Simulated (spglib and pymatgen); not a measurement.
Space group Cmcm (No. 63); a = 4.0732 Å, b = 13.9333 Å, c = 14.0388 Å, α = 90.00°, β = 90.00°, γ = 90.00°

```json
[
 {"atom": "K", "site": "4c", "symmetry": "m2m", "x": "0.0000", "y": "0.1076", "z": "0.2500"},
 {"atom": "Nd", "site": "8f", "symmetry": "m..", "x": "0.0000", "y": "0.3654", "z": "0.0625"},
 {"atom": "Cu", "site": "4c", "symmetry": "m2m", "x": "0.0000", "y": "0.1624", "z": "0.7500"},
 {"atom": "S", "site": "4a", "symmetry": "2/m..", "x": "0.0000", "y": "0.0000", "z": "0.0000"},
 {"atom": "S", "site": "8f", "symmetry": "m..", "x": "0.0000", "y": "0.7372", "z": "0.1151"},
 {"atom": "S", "site": "4c", "symmetry": "m2m", "x": "0.0000", "y": "0.4299", "z": "0.2500"}
]
```

Task: Describe the stacking of atomic layers parallel to (110) and the surface mesh of an ideal cut.

Result: Surface mesh 7.258 Å × 14.039 Å, angle 90.0°, area 101.90 Å². The stacking repeats (up to a lateral shift) every 3.910 Å. Layers (atoms within 0.1 Å grouped), per mesh:

```
layer  height (Å)  atoms  gap to next (Å)
-----  ----------  -----  ---------------
1            0.00      S             0.25
2            0.25    Nd2             0.40
3            0.65     S2             0.39
4            1.05     Cu             0.21
5            1.26      K             0.42
6            1.68     S2             0.42
7            2.10      K             0.21
8            2.32     Cu             0.39
9            2.71     S2             0.40
10           3.11    Nd2             0.25
11           3.36      S             0.55
```

The structure is the DFT-relaxed one (GGA, GGA+U or r2SCAN) of Materials Project entry mp-11603. (spglib and pymatgen; tolerance 0.01 Å.)
